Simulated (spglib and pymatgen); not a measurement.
A powder of Na3AlF6 is trigonal.

Simulated powder pattern, Mo Kα, λ = 0.71073 Å (kinematic, ideal powder, no thermal factors, no anomalous dispersion; the 18 strongest lines at most, above 1 %, up to 2θ = 45°):

| 2θ (°) | I/Imax (%) |
|---|---|
| 9.06 | 43 |
| 10.51 | 31 |
| 14.79 | 37 |
| 14.99 | 61 |
| 17.46 | 100 |
| 18.18 | 20 |
| 18.51 | 23 |
| 21.12 | 100 |
| 22.89 | 18 |
| 23.78 | 20 |
| 25.76 | 48 |
| 25.88 | 48 |
| 27.53 | 22 |
| 30.25 | 24 |
| 31.74 | 17 |
| 33.83 | 14 |
| 39.81 | 12 |
| 39.90 | 19 |

Task: What lattice and cell parameters give these lines?

Result: Centring R, a = 5.523 Å, b = 5.523 Å, c = 13.256 Å, α = 90.00°, β = 90.00°, γ = 120.00°. Lines: 9.06° (1 0 -1 1), 10.51° (0 1 -1 2), 14.79° (1 1 -2 0), 14.99° (1 0 -1 4), 17.46° (2 -1 -1 3)+(1 1 -2 3), 18.18° (2 0 -2 2), 18.51° (0006), 21.12° (0 2 -2 4), 22.89° (3 -1 -2 1)+(2 1 -3 1), 23.78° (1 1 -2 6)+(2 -1 -1 6), 25.76° (3 0 -3 0), 25.88° (2 1 -3 4)+(3 -1 -2 4), 27.53° (1 2 -3 5)+(3 -2 -1 5), 30.25° (2 0 -2 8), 31.74° (2 -1 -1 9)+(1 1 -2 9), 33.83° (3 -2 -1 8)+(1 2 -3 8), 39.81° (4 1 -5 0)+(1 4 -5 0), 39.90° (5 -2 -3 4)+(3 2 -5 4). The structure behind the pattern has space group R-3, hexagonal axes (No. 148); the lines alone need not fix it.

Structure: Materials Project mp-676512, relaxed with DFT. Worked out with spglib and pymatgen to 0.01 Å.
